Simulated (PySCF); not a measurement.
Positional isomers: butadiene amino+boryl. Isolated molecules, 0 K electronic values unless said otherwise. One relaxed conformer stands for each flexible species; it need not be the lowest. Strings in code marks are SMILES.

The HOMO–LUMO gap from two functionals at the same geometries (PBE0-D4/def2-TZVP), both in PySCF: PBE-D3(BJ)/def2-TZVP and PBE0-D4/def2-TZVP. 

| species | PBE-D3(BJ)/def2-TZVP (eV) |
|---|---|
| `C(=C)(C(=C)N)B` | 2.22 |
| `BC(=C)/C=C/N` | 2.15 |
| `B/C(C=C)=C/N` | 3.29 |
| `B/C(C=C)=C\N` | 2.55 |
| `B/C(N)=C/C=C` | 2.08 |
| `B/C(N)=C\C=C` | 1.93 |
| `B/C=C(\N)C=C` | 2.73 |
| `B/C=C/C=C/N` | 2.81 |
| `C(/B)=C\C=C/N` | 2.63 |
| `C(=C/B)/C=C\N` | 2.49 |

Question: What does PBE0-D4/def2-TZVP give for each?

Answer: 
- `C(=C)(C(=C)N)B`: 4.16
- `BC(=C)/C=C/N`: 4.00
- `B/C(C=C)=C/N`: 5.12
- `B/C(C=C)=C\N`: 4.35
- `B/C(N)=C/C=C`: 3.81
- `B/C(N)=C\C=C`: 3.66
- `B/C=C(\N)C=C`: 4.53
- `B/C=C/C=C/N`: 4.48
- `C(/B)=C\C=C/N`: 4.30
- `C(=C/B)/C=C\N`: 4.17
Over these rows, drawn at random from the members with no instability flagged (it was tested for open shells, ions and some series alone), PBE minus PBE0-D4: mean -1.77 eV, from -1.94 eV to -1.66 eV.
